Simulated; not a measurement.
A run for the program: U-CCSD(T)/def2-TZVPP on NaH, a point of a bond scan (R = 1.694 Å).

Input for the program:
```yaml
crystal:
  periodic: [false, false, false]
  atoms:
    - {symbol: Na, position_ang: [-0.00000000, -0.00000000, -0.15682912]}
    - {symbol: H, position_ang: [0.00000000, 0.00000000, 1.53692536]}
basis:
  gaussian:
    orbitals: def2-TZVPP
correlation: {method: ccsd_t, electrons: outside_noble_gas}
scf: {omitted_lower_state_checks: [cluster_reference]}
magnetization: {spin_polarized: true, initial_magnetization: 0}
```

Program output:

```
WARN dft: RAYON_NUM_THREADS=2 ignored (pool sized by the plan → 2); use --threads N
Functional definition: HF
these checks for a lower state are left out or cut short: cluster_reference
integrals: 0.02 GiB planned
361 factors; integrals over basis functions are off by at most 5.4e-4 eV
mean field: 0.07 GiB planned
mean field evaluation 1: about -4418.3707 eV, gradient 6.1e0 eV
mean field evaluation 2: about -4418.3707 eV, gradient 6.1e0 eV
mean field evaluation 4: about -4418.5908 eV, gradient 1.8e-1 eV
mean field evaluation 8: about -4418.5913 eV, gradient 5.3e-7 eV
mean field evaluation 16: about -4418.5416 eV, gradient 7.6e-1 eV
mean field -4418.59130647 eV, -162.3802354841 hartree, gradient 6.9e-7 eV, S^2 0.000000; 2 other end points of the search recorded, 0 dependent functions left out
5 core orbitals not correlated
reference -4418.59130647 eV, -162.3802354841 hartree; 1, 1 occupied and 40, 40 virtual orbitals, 361 factors
second order -0.73161594 eV of doubles, -0.00000000 eV of singles
coupled cluster: 0.08 GiB planned
cycle   1  -0.88336973 eV  change   -1.5e-1 eV  update   3.9e-2
cycle   2  -0.96643731 eV  change   -8.3e-2 eV  update   1.7e-2
cycle   3  -0.97293966 eV  change   -6.5e-3 eV  update   6.8e-3
cycle   4  -0.97493593 eV  change   -2.0e-3 eV  update   3.7e-3
cycle   5  -0.97491335 eV  change    2.3e-5 eV  update   1.0e-3
cycle   6  -0.97471832 eV  change    2.0e-4 eV  update   3.4e-4
cycle   7  -0.97472530 eV  change   -7.0e-6 eV  update   1.3e-4
cycle   8  -0.97475550 eV  change   -3.0e-5 eV  update   3.2e-5
cycle   9  -0.97475604 eV  change   -5.4e-7 eV  update   6.8e-6
cycle  10  -0.97475440 eV  change    1.6e-6 eV  update   2.3e-6
perturbative correction 0.00000000 eV, 0.0000000000 hartree
Total energy: -4419.56606087 eV, -162.4160570474 hartree
Checks for a lower state left out: cluster_reference
```

Self-consistency was reached.

Cost: very roughly 0.7 core-seconds.
